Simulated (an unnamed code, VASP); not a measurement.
## HfZn (HfZn in the Bh ordering) in two plane-wave programs

Aim: how closely do two programs agree when they are given the same cell, functional and k mesh? The cell is generated by rule, not measured, and may not be a known phase. The cell is taken from a series of runs on this material, whose earlier steps may have relaxed, scaled, displaced or heated it; both programs get it as it stands.

Program: the unnamed code. Level of theory: plane waves, with VASP 6.6.1 beside it; PBEsol. Results are calculated unless marked as measured.

The structure was built from a prototype and need not be the compound's stable phase.

## Step 1: The structure

The structure is hexagonal, space group P-6m2 (No. 187). Conventional cell: a = 2.925 Å, b = 2.925 Å, c = 4.842 Å, α = 90.00°, β = 90.00°, γ = 120.00°. Nearest to Hf lie 6 Hf at 2.93 Å and 6 Zn at 2.95 Å. Nearest to Zn lie 6 Zn at 2.93 Å and 6 Hf at 2.95 Å. Farther neighbours are not listed.

As a file:

```cif
data_structure
_symmetry_space_group_name_H-M 'P-6m2'
_symmetry_Int_Tables_number 187
_cell_length_a 2.9252
_cell_length_b 2.9252
_cell_length_c 4.8416
_cell_angle_alpha 90.000
_cell_angle_beta 90.000
_cell_angle_gamma 120.000
_cell_volume 35.88
loop_
_atom_site_label
_atom_site_type_symbol
_atom_site_symmetry_multiplicity
_atom_site_Wyckoff_symbol
_atom_site_fract_x
_atom_site_fract_y
_atom_site_fract_z
_atom_site_occupancy
Hf1 Hf 1 e 0.66667 0.33333 0.00000 1
Zn1 Zn 1 b 0.00000 0.00000 0.50000 1
```

## Step 2: unnamed code: relaxation of cell and atoms, PBEsol

The unnamed code runs on its default PAW (the set named soft_2) files.

The relaxed volume is the usual yardstick between codes: in a stiff, nearly cubic crystal its relative difference is about their pressure difference at one cell divided by the bulk modulus.

File input.yaml:

```yaml
crystal:
  lattice:
    - [2.9252074766, 2.83e-06, 0.0]
    - [-1.4626061891, 2.5333025711, 0.0]
    - [0.0, 0.0, 4.8416079664]
  atoms:
    - { symbol: Hf, position: [0.3333333333, 0.6666666667, 0.25] }
    - { symbol: Zn, position: [0.6666666667, 0.3333333333, 0.75] }
kpoints:
  mp_grid: { grid: [12, 12, 6] }
hamiltonian:
  xc: pbesol
scf:
  occupations: { method: methfessel_paxton, width: 0.2 }
output:
  forces: true
  stress: true
  eigenvalues: true
relax:
  adjacent_minimum: "off"
  f_tol: 0.001
  max_steps: 60
  cell: { stress_tol: 0.01 }
```

Run with:

```console
dft run input.yaml --threads 4 --pin off --max-ram 8192MiB --backend cpu --events-out ev --progress --plain --runs-dir out
```

Numbers of over 12 decimals in the logs are rounded to 6 here.

The log of the run:

```text
Engine: dft, x86_64-unknown-linux-gnu
Pseudopotentials: kind: paw
Pseudopotential: Hf, paw, valence charge 26, recommended cutoff 420 eV (normal), Hf.paw
Pseudopotential: Zn, paw, valence charge 12, recommended cutoff 420 eV (normal), Zn.paw
Functional definition: PBEsol
  exchange = pbesol_x
  correlation = pbesol_c
Crystal: 2 atoms, lattice volume = 35.878 Å³
Basis set: ecut = 420 eV, 701 PW (Γ), exchange–correlation on 40×40×72 points (8 copies of the dense FFT grid, shifted against one another)
Bands: 23, of which v1, the nominal top of the filled ones, is band 19 counted from 1 (18 counted from 0)
Symmetry: 12 space group operations
Space group: P-6m2 (ITA 187), of the structure as read, at distance tolerance 3.3e-5 Å
k-points: 76 of 864 (time reversal used)
Non-local potential: Hf, projectors of the file, l = 0: 3, l = 1: 2, l = 2: 2, l = 3: 3
Non-local potential: Zn, projectors of the file, l = 0: 2, l = 1: 2, l = 2: 3, l = 3: 1
PAW form: soft (Blöchl's): semilocal exchange-correlation on the pseudo side does not see the compensation charge
PAW frozen core: Hf, regenerated for the run's functional, and the local potential with it (the file was generated under x = pbe(κ = 0.804, μ = 0.219515), c = pbe(β = 0.066725))
PAW frozen core: Zn, regenerated for the run's functional, and the local potential with it (the file was generated under x = pbe(κ = 0.804, μ = 0.219515), c = pbe(β = 0.066725))
PAW one-centre angular grid: Hf, 590 points (default); XC on 64 Gauss nodes
PAW one-centre angular grid: Zn, 590 points (default); XC on 64 Gauss nodes
Initial density: superposition of atomic densities (neutral atoms: chi_scale 0, normalization atom), corrected by the library's trained network
Initial wavefunctions: pseudopotential atomic-orbital guess
Functional: x = pbesol(κ = 0.804, μ = 0.123457), c = pbesol(β = 0.046)
SCF iter   1: F=—  HF=-18878.864902 eV  |F-HF|=—  |Δ(HF+E_count)|=         —  Δρ=6.28e-3  dr2=1.17e-2  ethr=1.77e-3  ⟨swp⟩=5.0  Hψ=6730  notcnv=0
preconditioner: auto → Kerker (q_TF=auto, 2.755 Å⁻¹)  [metal: Δε(μ)=0.014 eV  Ē_g=14.935 eV  σ=0.200 eV  W_gap=0.06  n_scr=10 (ndim 8)  ℏωp=37.2 eV  f_vac=0.000  D(μ)=1.35/eV (n_scr^D=10)]
SCF iter   2: F=—  HF=-18878.863392 eV  |F-HF|=—  |Δ(HF+E_count)|=   1.51e-3  S|Δr|=    0.00e0  Δρ=3.07e-3  dr2=3.47e-3  ethr=3.07e-5  ⟨swp⟩=2.0  Hψ=2870  notcnv=0
SCF iter   3: F=—  HF=-18878.862759 eV  |F-HF|=—  |Δ(HF+E_count)|=   6.33e-4  S|Δr|=    0.00e0  Δρ=2.21e-3  dr2=1.75e-3  ethr=9.14e-6  ⟨swp⟩=2.0  Hψ=2154  notcnv=0
SCF iter   4: F=—  HF=-18878.862352 eV  |F-HF|=—  |Δ(HF+E_count)|=   4.07e-4  S|Δr|=    0.00e0  Δρ=5.10e-4  dr2=5.18e-5  ethr=4.60e-6  ⟨swp⟩=2.0  Hψ=2406  notcnv=0
SCF iter   5: F=—  HF=-18878.862354 eV  |F-HF|=—  |Δ(HF+E_count)|=   2.47e-6  S|Δr|=    0.00e0  Δρ=1.71e-4  dr2=8.54e-6  ethr=1.36e-7  ⟨swp⟩=2.5  Hψ=3331  notcnv=0
SCF iter   6: F=—  HF=-18878.862339 eV  |F-HF|=—  |Δ(HF+E_count)|=   1.53e-5  S|Δr|=    0.00e0  Δρ=5.54e-5  dr2=1.10e-6  ethr=2.25e-8  ⟨swp⟩=2.6  Hψ=3267  notcnv=0
SCF iter   7: F=—  HF=-18878.862340 eV  |F-HF|=—  |Δ(HF+E_count)|=   5.49e-7  S|Δr|=    0.00e0  Δρ=2.39e-5  dr2=1.52e-7  ethr=2.88e-9  ⟨swp⟩=2.0  Hψ=2902  notcnv=0
SCF iter   8: F=-18878.862340 eV  HF=-18878.862340 eV  |F-HF|=1.77e-8  |Δ(HF+E_count)|=   6.65e-8  S|Δr|=    0.00e0  Δρ=9.98e-6  dr2=3.21e-8  ethr=2.63e-10  ⟨swp⟩=5.0  Hψ=7037  notcnv=0
SCF 1 converged in 8 iterations: F = -18878.862340 eV  dr2 = 3.21e-8
  greatest PAW one-centre occupation: 0.998 electrons in one spin orbital (limit 2), on the Hf atom at site 0 (counted from 0), in its partial waves of l = 3
relax step   1: F+E_penalty+E_count = -18878.86233971 eV  Δ(F+E_penalty+E_count) = +0.000e0 eV  max|allowed force component| = 2.776e-17 eV/Å  Δτ_max = 0.0000 Å  P = -0.028 GPa  Ω = 35.878 Å³  (8 SCF iters, dr2 threshold 1.00e-7 eV, accepted)
[...]
relax step   2: F+E_penalty+E_count = -18878.86234852 eV  Δ(F+E_penalty+E_count) = -8.802e-6 eV  max|allowed force component| = 4.626e-17 eV/Å  Δτ_max = 0.0000 Å  P = +0.027 GPa  Ω = 35.858 Å³  energy of the carried Pulay correction = +8.156e-6 eV  (6 SCF iters, dr2 threshold 3.41e-9 eV, accepted)
[...]
relax step   3: F+E_penalty+E_count = -18878.86234571 eV  Δ(F+E_penalty+E_count) = +2.802e-6 eV  max|allowed force component| = 1.018e-16 eV/Å  Δτ_max = 0.0000 Å  P = +0.002 GPa  Ω = 35.867 Å³  energy of the carried Pulay correction = +4.524e-6 eV  (5 SCF iters, dr2 threshold 2.69e-9 eV, accepted)
[...]
relax step   4: F+E_penalty+E_count = -18878.86234197 eV  Δ(F+E_penalty+E_count) = +3.747e-6 eV  max|allowed force component| = 8.327e-17 eV/Å  Δτ_max = 0.0000 Å  P = +0.002 GPa  Ω = 35.867 Å³  stress off target by 4.98e-3 GPa  SCF on the basis re-selected at this cell (its energy is not comparable with the rows above)  (6 SCF iters)
basis re-selected at this cell: Δ(F+E_penalty+E_count) = +3.747e-6 eV, ΔP = -0.000 GPa vs the last step (what re-selecting the basis moved, of the pressure what is left beyond the Pulay correction that the steps carried, after the strain that the cell walked since its last selection, with what the two solves' SCF thresholds leave and, on support functions, any second-order correction that the steps lacked; it is no m [...]
SCF converged after 6 iterations
Stability not checked: this state was not tested for a lower state beside it, because cold or Methfessel-Paxton smearing, or corrected tetrahedra, fill the levels in a way that the test cannot read (fill_not_monotonic; see scf.lower_state_search)
Free energy (F): -18878.862342 eV
Harris-Foulkes:  -18878.862342 eV  (|F-HF|=7.28e-12)
Internal energy: -18878.862147 eV  (E = F + TS)
E sigma→0 (E₀):  -18878.862293 eV
Entropy (-TS):   -0.000195 eV (-0.097 meV/atom)
Fermi energy:    16.587052 eV
--- Per-component energies (eV) ---
  E_band       = 84.430880
  E_kinetic    = 559.598872
  E_local      = -6961.766302  (includes V_loc(G=0)·N_el)
  E_nonlocal   = -628.116598
  E_hartree    = 3203.400816
  E_xc         = -435.526833
  E_vxc        = -321.188087  (∫ρ·V_xc dr)
  E_paw        = -8594.287677  (= ΣΔE_a)
  E_vpaw       = 1029.101705  (= ΣTr[D̂ρ^β])
  E_aug_tail   = -0.000372  (compensation charges beyond the density's cutoff)
  E_ewald      = -6024.212500
  E_core_change = 2.048447  (= ΣΔE_core)
  E_smearing   = -0.000195  (= −TS)
  E_closure    = 0.000000  (closes the sum)
  Σ components = -18878.862342   (vs F -18878.862342, Δ=0.00e0)
--- Forces (eV/Å), atoms counted from 1 ---
  atom   1  Hf     0.00000000    -0.00000000     0.00000000
  atom   2  Zn    -0.00000000     0.00000000     0.00000000
  max |Σ_I F_I| component: 1.85e-17 eV/Å
--- Stress (GPa, compression-positive) ---
       -0.000184       0.000000      -0.000000
        0.000000      -0.000184      -0.000000
       -0.000000      -0.000000       0.004983
  P = ⅓ Tr σ = 0.0015 GPa (0.015 kbar)
--- Band table (eV; the first three rows and the last of 76) ---
  k-point 0: bands = [... 15 lower, 9.9341, 9.9341, 13.4500, 15.8504, 18.5709, 18.5709, 22.1096, 22.1096]
  k-point 1: bands = [... 15 lower, 9.9338, 9.9338, 12.8613, 15.9145, 18.5901, 18.5901, 22.0755, 22.0755]
  k-point 2: bands = [... 15 lower, 9.9331, 9.9331, 11.6071, 15.9782, 18.6295, 18.6295, 22.0072, 22.0072]
  k-point 75: bands = [... 15 lower, 9.7612, 14.7717, 15.3308, 16.3868, 17.0944, 18.0570, 19.3656, 22.4094]
--- Relaxed structure (3 steps of the walk, 3 accepted, 1 SCFs on fresh bases) ---
  F+E_penalty+E_count = -18878.86234197 eV   max|allowed force component| = 8.327e-17 eV/Å   (the final SCF, on the basis selected at the relaxed cell)
  cell:  # Å, volume = 35.8669 Å³
    - [2.924672, 2.8294515258102696e-6, 0]
    - [-1.462338, 2.532838, 0]
    - [0, 0, 4.841819]
  atoms:
    - { symbol: Hf, position: [0.333333, 0.666667, 0.25] }
    - { symbol: Zn, position: [0.666667, 0.333333, 0.75] }
```

Wall time 4.7 s (4 threads of Intel Xeon Platinum 8488C (Sapphire Rapids), shared host); peak memory 0.49 GiB.

## Step 3: VASP: relaxation of cell and atoms, PBEsol

The same cell, functional, mesh and smearing now go to VASP, with its own data sets.

Lines of VASP's logs that name or quote its potential files are left out.

File INCAR:

```
SYSTEM = HfZn
PREC = Accurate
ENCUT = 500
EDIFF = 1E-07
NELM = 120
ISMEAR = 1
SIGMA = 0.2
LREAL = .FALSE.
ALGO = Normal
GGA = PS
NBANDS = 17
LASPH = .TRUE.
LORBIT = 11
LWAVE = .FALSE.
LCHARG = .FALSE.
ISIF = 3
IBRION = 2
NSW = 80
EDIFFG = -0.005
GGA_COMPAT = .FALSE.
NELMIN = 4
KPAR = 2
```

File POSCAR:

```
HfZn
1.0
    2.9252070000      0.0000030000      0.0000000000
   -1.4626060000      2.5333030000      0.0000000000
    0.0000000000      0.0000000000      4.8416080000
Hf Zn
1 1
Direct
    0.3333330878      0.6666664035      0.2500000000
    0.6666667148      0.3333332018      0.7500000000
```

File KPOINTS:

```
Automatic mesh
0
Gamma
12 12 6
0 0 0
```

Potentials, in the order of the species: Hf_pv and Zn (PBE family, release 64).

Run with:

```console
mpirun -np 2 vasp_std
```

The log of the run:

```text
[banner, memory and clock lines left out]
running    2 mpi-ranks, on    1 nodes
 distrk:  each k-point on    1 cores,    2 groups
 distr:  one band on    1 cores,    1 groups

 POSCAR found type information on POSCAR HfZn
 POSCAR found :  2 types and       2 ions
|                                                                             |
|               ----> ADVICE to this user running VASP <----                  |
|                                                                             |
|     You enforced a specific xc type in the INCAR file but a different       |
|     [... a line on the potential file left out ...]
|     I HOPE YOU KNOW WHAT YOU ARE DOING!                                     |
|                                                                             |

 LDA part: xc-table for (Slater+PW92), standard interpolation
 POSCAR, INCAR and KPOINTS ok, starting setup
 FFT: planning ... GRIDC
 FFT: planning ... GRID_SOFT
 FFT: planning ... GRID
 WAVECAR not read
 entering main loop
       N       E                     dE             d eps       ncg     rms          rms(c)
DAV:   1     0.901679137267E+02    0.90168E+02   -0.11651E+04  2584   0.157E+03
DAV:   2    -0.871178917704E+01   -0.98880E+02   -0.96304E+02  2856   0.303E+02
DAV:   3    -0.126537326244E+02   -0.39419E+01   -0.39032E+01  3107   0.574E+01
DAV:   4    -0.126925503548E+02   -0.38818E-01   -0.38790E-01  3006   0.540E+00
DAV:   5    -0.126929840328E+02   -0.43368E-03   -0.43364E-03  3085   0.564E-01    0.466E+01
DAV:   6    -0.121647111687E+02    0.52827E+00   -0.28683E+00  3109   0.318E+01    0.242E+01
DAV:   7    -0.121069282319E+02    0.57783E-01   -0.13044E+00  3293   0.172E+01    0.720E+00
DAV:   8    -0.120281448989E+02    0.78783E-01   -0.36694E-01  3216   0.102E+01    0.108E+00
DAV:   9    -0.120279765524E+02    0.16835E-03   -0.18346E-02  2873   0.106E+00    0.488E-01
DAV:  10    -0.120279011391E+02    0.75413E-04   -0.77828E-04  3147   0.356E-01    0.592E-02
DAV:  11    -0.120279057264E+02   -0.45873E-05   -0.28480E-05  3021   0.535E-02    0.829E-02
DAV:  12    -0.120279059355E+02   -0.20910E-06   -0.23671E-06  3088   0.114E-02    0.639E-03
DAV:  13    -0.120279057946E+02    0.14093E-06   -0.13283E-07  1962   0.347E-03    0.313E-03
DAV:  14    -0.120279057559E+02    0.38628E-07   -0.21164E-08  1436   0.133E-03
   1 F= -.12027906E+02 E0= -.12027871E+02  d E =-.120279E+02
[...]
2 F= -.12027926E+02 E0= -.12027894E+02  d E =-.206283E-04
[...]
3 F= -.12027937E+02 E0= -.12027903E+02  d E =-.307475E-04
 curvature:  -0.33 expect dE=-0.133E-05 dE for cont linesearch -0.434E-07
 ZBRENT: interpolating
 opt :   0.6067  next Energy=   -12.027937 (dE=-0.308E-04)
 bond charge predicted
       N       E                     dE             d eps       ncg     rms          rms(c)
DAV:   1    -0.120279372723E+02   -0.77337E-06   -0.10157E-05  3058   0.474E-02    0.775E-03
DAV:   2    -0.120279365969E+02    0.67536E-06   -0.26803E-06  3005   0.306E-02    0.243E-03
DAV:   3    -0.120279364864E+02    0.11054E-06   -0.26134E-07  2111   0.619E-03    0.119E-03
DAV:   4    -0.120279364584E+02    0.28003E-07   -0.32308E-08  1312   0.250E-03
   4 F= -.12027936E+02 E0= -.12027903E+02  d E =-.307024E-04
 curvature:  -0.30 expect dE=-0.113E-05 dE for cont linesearch -0.224E-06
 trial: gam=-0.04891 g(F)=  0.429E-41 g(S)=  0.372E-05 ort = 0.855E-05 (trialstep = 0.921E+00)
 search vector abs. value=  0.312E-05
 reached required accuracy - stopping structural energy minimisation
```

OUTCAR, selected parts (step 3):

```text
ion  position               nearest neighbor table
   1  0.333  0.667  0.250-   2 2.95   2 2.95   2 2.95   2 2.95   2 2.95   2 2.95
   2  0.667  0.333  0.750-   1 2.95   1 2.95   1 2.95   1 2.95   1 2.95   1 2.95

  LATTYP: Found a hexagonal cell.
 ALAT       =     2.9252070000
 C/A-ratio  =     1.6551334658

 Subroutine GETGRP returns: Found 12 space group operations
 (whereof  6 operations were pure point group operations)

The static configuration has the point symmetry C_3v.
 The point group associated with its full space group is D_3h.

 Found     76 irreducible k-points:

   k-points           NKPTS =     76   k-points in BZ     NKDIM =     76   number of bands    NBANDS=     17

   dimension x,y,z NGX =    24 NGY =   24 NGZ =   36
   dimension x,y,z NGXF=    48 NGYF=   48 NGZF=   72

   ENCUT  =  500.0 eV  36.75 Ry    6.06 a.u.   5.33  5.33  8.83*2*pi/ulx,y,z

   NELECT =      22.0000    total number of electrons

 k-points in reciprocal lattice and weights: Automatic mesh
   0.00000000  0.00000000  0.00000000       0.001
   0.08333333  0.00000000  0.00000000       0.007
   0.16666667  0.00000000  0.00000000       0.007
   0.25000000 -0.00000000  0.00000000       0.007
   0.33333333  0.00000000  0.00000000       0.007
   0.41666667  0.00000000  0.00000000       0.007
   0.50000000 -0.00000000  0.00000000       0.003
   0.08333333  0.08333333  0.00000000       0.007
   0.16666667  0.08333333  0.00000000       0.014
[...]
0.33333333  0.25000000  0.50000000       0.014
   0.33333333  0.33333333  0.50000000       0.002

 average (electrostatic) potential at core
       1 -37.4930       2 -35.1512

 E-fermi :   3.8871

 k-point     1 :       0.0000    0.0000    0.0000
  band No.  band energies     occupation
    ...
      7      -3.0560      2.00000
      8      -2.7977      2.00000
      9      -2.7977      2.00000
     10       0.7468      2.00000
     11       3.1520      2.00000
     12       5.8964     -0.00000
     13       5.8964     -0.00000
     14       9.4400      0.00000
     15       9.4400      0.00000
     16      10.1686      0.00000
    ...

 k-point     2 :       0.0833    0.0000    0.0000
  band No.  band energies     occupation
    ...
      7      -3.0269      2.00000
      8      -2.8294      2.00000
      9      -2.8046      2.00000
     10       0.9985      2.00000
     11       3.1029      2.00000
     12       5.5631     -0.00000
     13       6.1601     -0.00000
     14       9.3308      0.00000
     15       9.4217      0.00000
     16      10.1813      0.00000
    ...

 k-point     3 :       0.1667    0.0000    0.0000
  band No.  band energies     occupation
    ...
      7      -2.9462      2.00000
      8      -2.9142      2.00000
      9      -2.8233      2.00000
     10       1.6825      2.00000
     11       2.9516      2.00000
     12       4.8770     -0.00000
     13       6.9316     -0.00000
     14       9.0494      0.00000
     15       9.4336      0.00000
     16      10.1515      0.00000
    ...

  Total       -0.0068048     -0.0068048      0.0078446     -0.0000000      0.0000000      0.0000000
  in kB       -0.3043566     -0.3043569      0.3508639     -0.0000000      0.0000000      0.0000000
  external PRESSURE =      -0.0859499 kB  Pullay stress =       0.0000000 kB

  energy-cutoff  :      500.00
  volume of cell :       35.82
      direct lattice vectors                 reciprocal lattice vectors
     2.923442700  0.000002998 -0.000000000     0.342062257  0.197490118  0.000000000
    -1.461723849  2.531775071 -0.000000000    -0.000000405  0.394979562  0.000000000
     0.000000000 -0.000000000  4.839741430     0.000000000  0.000000000  0.206622609

 POSITION                                       TOTAL-FORCE (eV/Angst)
 -----------------------------------------------------------------------------------
     -0.00000      1.68785      1.20994        -0.000000     -0.000000     -0.000000
      1.46172      0.84393      3.62981         0.000000      0.000000      0.000000
 -----------------------------------------------------------------------------------
    total drift:                                0.000021      0.000201     -0.000000

  FREE ENERGIE OF THE ION-ELECTRON SYSTEM (eV)
  ---------------------------------------------------
  free  energy   TOTEN  =       -12.0279364584 eV

  energy  without entropy=      -12.0278356435  energy(sigma->0) =      -12.02790285

 reached required accuracy - stopping structural energy minimisation

 total charge
# of ion       s       p       d       tot
------------------------------------------
    1        0.399   6.360   1.757   8.517
    2        0.636   0.460   9.697  10.793
--------------------------------------------------
tot          1.035   6.820  11.454  19.310

[... 3 further parts left out ...]
```

CONTCAR:

```
HfZn
   1.00000000000000
     2.9234427002180667    0.0000029981222847   -0.0000000000000000
    -1.4617238486603445    2.5317750708310816   -0.0000000000000000
     0.0000000000000000   -0.0000000000000000    4.8397414303641355
  Hf              Zn
     1     1
Direct
     0.3333330877999998    0.6666664035000025    0.2500000000000000
     0.6666667148000016    0.3333332018000021    0.7500000000000000
```

Harder data sets than Hf_pv exist (the GW ones), and pressures, volumes and forces can shift noticeably with them. The run keeps the 12 symmetry operations of its start, so it cannot find a distortion of lower symmetry.

## Step 4: Differences

Known differences besides the potentials themselves: the data sets hold 38 valence electrons in the unnamed code (on its default PAW (the set named soft_2) files) and 22 in VASP; the cutoff is 420 eV in the unnamed code and 500 eV in VASP; the unnamed code makes its cores anew for this functional, VASP keeps those of its PBE data sets; the unnamed code adds a Pulay correction to the stress that steers its cell, VASP none. Total energies have different zeros and are not compared.

The two programs side by side:

| quantity | unnamed code | VASP | difference |
| --- | --- | --- | --- |
| volume (Å³) | 35.87 | 35.82 | +0.13 % |
| edge a after relaxation, in the typed setting (Å) | 2.925 | 2.923 | +0.04 % |
| edge c after relaxation, in the typed setting (Å) | 4.842 | 4.840 | +0.04 % |

(Part 1 of 2 ends here.)

[Lines on the potential files, build, host, timing and source positions are cut from VASP's logs without a mark.]

[Logs are printed without paths, hosts, clocks, repeated set-up lines and the standing remarks that a program may print on its own settings, such as how far it seeks lower states.]

[Hosts, paths, dates, database ids (printed as entryN), source tags and the programs' standing remarks are cut or masked in the printed files.]

[VASP runs that did not converge can be left out without a line of their own.]
